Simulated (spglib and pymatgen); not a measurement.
Film: Al5W, P6₃22 (No. 182), a = b = 4.8637 Å, c = 8.8322 Å, α = β = 90.00°, γ = 120.00°.

Substrate: AlN, P6₃mc (No. 186), a = b = 3.1286 Å, c = 5.0170 Å, α = β = 90.00°, γ = 120.00°; face (100).

### Question
How well do low-index faces of Al5W match AlN (100)? Give a small common cell within about 3 % in length and 1 % in angle.

### Answer
One answer among several that fit: lattice matching after Zur and McGill, cells up to 250 Å², about 3 % in length and 1 % in angle, strain as put on the film; geometry alone, chemistry at the interface ignored.

```
film face  film meshes  substrate meshes  area (Å²)  side 1 (Å)  side 2 (Å)  angle (°)  strain 1 (%)  strain 2 (%)
---------  -----------  ----------------  ---------  ----------  ----------  ---------  ------------  ------------
(001)             none                 –          –           –           –          –             –             –
(100)             none                 –          –           –           –          –             –             –
(110)             none                 –          –           –           –          –             –             –
(101)                5                15      235.4       15.37       15.64       78.3          -1.5          +0.2
```

AlN: The structure is the DFT-relaxed one (GGA, GGA+U or r2SCAN) of Materials Project entry mp-661.

Structure: Materials Project mp-30337, relaxed with DFT. Analysis: spglib and pymatgen, 0.01 Å.
